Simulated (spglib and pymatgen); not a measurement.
Tb(CrGe)₆: hexagonal, a = 5.1166 Å, b = 5.1166 Å, c = 8.3272 Å, α = 90.00°, β = 90.00°, γ = 120.00°.

Task: Give the spacings of the planes (3 -1 2) and (-1 -1 2) and the angle between them.

Result: d(3 -1 2) = 1.554 Å, d(-1 -1 2) = 2.180 Å, angle between normals 108.8°; both lie in the zone [0 -2 -1].

Task: Compute d for (-2 -1 3) and (203) and their interplanar angle.

Result: d(-2 -1 3) = 1.434 Å, d(203) = 1.732 Å, angle between normals 108.1°; both lie in the zone [-3 12 2].

Task: Compute d for (121) and (312) and their interplanar angle.

Result: d(121) = 1.642 Å, d(312) = 1.179 Å, angle between normals 26.7°; both lie in the zone [3 1 -5].

Coordinates from mp-1105082 of the Materials Project (computed, not measured). (spglib and pymatgen; tolerance 0.01 Å.)
